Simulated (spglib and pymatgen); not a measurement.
## SmGa6: one structure

```yaml
crystal:
  lattice:
    - [5.96033, 0.00000, 0.00000]
    - [0.00000, 5.96033, 0.00000]
    - [0.00000, 0.00000, 7.58028]
  atoms:
    - { symbol: Sm, position: [0.50000, 0.00000, 0.00000] }
    - { symbol: Sm, position: [0.00000, 0.50000, 0.00000] }
    - { symbol: Ga, position: [0.50000, 0.50000, 0.16000] }
    - { symbol: Ga, position: [0.50000, 0.50000, 0.84000] }
    - { symbol: Ga, position: [0.00000, 0.00000, 0.84000] }
    - { symbol: Ga, position: [0.00000, 0.00000, 0.16000] }
    - { symbol: Ga, position: [0.80129, 0.69871, 0.34647] }
    - { symbol: Ga, position: [0.30129, 0.80129, 0.34647] }
    - { symbol: Ga, position: [0.19871, 0.30129, 0.34647] }
    - { symbol: Ga, position: [0.69871, 0.19871, 0.34647] }
    - { symbol: Ga, position: [0.80129, 0.30129, 0.65353] }
    - { symbol: Ga, position: [0.30129, 0.19871, 0.65353] }
    - { symbol: Ga, position: [0.19871, 0.69871, 0.65353] }
    - { symbol: Ga, position: [0.69871, 0.80129, 0.65353] }
```

Q: Compute the reciprocal basis b1, b2, b3 (a_i·b_j = 2π δ_ij).

A: rows in 1/Å:
```
1.0542  0.0000  0.0000
0.0000  1.0542  0.0000
0.0000  0.0000  0.8289
```

Zone volume 0.9211 Å⁻³.

Q: Reduce the Γ-centred 4×4×3 Monkhorst–Pack mesh by symmetry and time reversal: how many points are left?

A: 12 of 48.

Coordinates from mp-1104451 of the Materials Project (computed, not measured). By spglib and pymatgen, symprec 0.01 Å.
